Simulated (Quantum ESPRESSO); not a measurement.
An isovalent swap in Li2O: field gradients

Host, cell and atoms relaxed with PBE and no dispersion term (field gradients by a PBE PAW density (pw.x of a modified build of Quantum ESPRESSO, JTH datasets) with the all-electron reconstruction of Petrilli and co-workers, 22.5 Ha, k-mesh 5×5×5 through Γ):

```csv
site,site symmetry,Vzz (10²¹ V/m²),η_Q,∣C_Q∣ (MHz)
"Li (atoms 1, 2, 4, 5, 7, 8, …)",-43m,0,–,0 (⁷Li)
"O (atoms 3, 6, 9, 12)",m-3m,0,–,0 (¹⁷O)
```

Its cell: a = b = c = 4.6259 Å, α = β = γ = 90.00°.

Changed cell (atom 3 is the new one; 22.5 Ha, k-mesh 5×5×5 through Γ):

```xyz
12
Lattice="4.9235 0.0000 0.0000 0.0000 4.9235 0.0000 0.0000 0.0000 4.9235" Properties=species:S:1:pos:R:3 pbc="T T T"
Li     1.3011     1.3011     3.6223
Li     1.3011     3.6223     3.6223
S      0.0000     0.0000     0.0000
Li     1.3011     3.6223     1.3011
Li     1.3011     1.3011     1.3011
O      0.0000     2.4617     2.4617
Li     3.6223     1.3011     1.3011
Li     3.6223     3.6223     1.3011
O      2.4617     0.0000     2.4617
Li     3.6223     3.6223     3.6223
Li     3.6223     1.3011     3.6223
O      2.4617     2.4617     0.0000
```
The cell was made here from a computed Materials Project entry: one of 4 O replaced by S, cell and atoms relaxed (PBE without dispersion, pw.x of Quantum ESPRESSO, symmetry kept). The parent is Li2O in Fm-3m. The swapped cell is a model, not a known phase. Stability against distortions was not tested.

Quadrupole moments taken as inputs (sizes, barn, from the tables of PySCF and pymatgen): ⁷Li 0.0401, ¹⁷O 0.0256, ³³S 0.0678.

Principal values are ordered |Vxx| ≤ |Vyy| ≤ |Vzz|, η = (Vxx − Vyy)/Vzz, and C_Q = eQVzz/h is given by its size. Cores are frozen. Against all-electron runs on small test molecules, this scheme's |Vzz| missed by −2 to +6 % on O.

Problem. What do the sites of the changed cell show?

Solution. 
```json
[
 {"site": "Li (atoms 1, 2, 4, 5, 7, 8, …)", "distance to atom 3 (Å)": "2.25", "Vzz (10²¹ V/m²)": "under 0.2", "η_Q": "–", "∣C_Q∣ (MHz)": "under 0.19"},
 {"site": "S (atom 3)", "distance to atom 3 (Å)": "–", "Vzz (10²¹ V/m²)": "0", "η_Q": "–", "∣C_Q∣ (MHz)": "0"},
 {"site": "O (atoms 6, 9, 12)", "distance to atom 3 (Å)": "3.48", "Vzz (10²¹ V/m²)": "2.75", "η_Q": "0.00", "∣C_Q∣ (MHz)": "1.70"}
]
```
The swap repeats in every cell, so this is an ordered compound and not a dilute impurity.
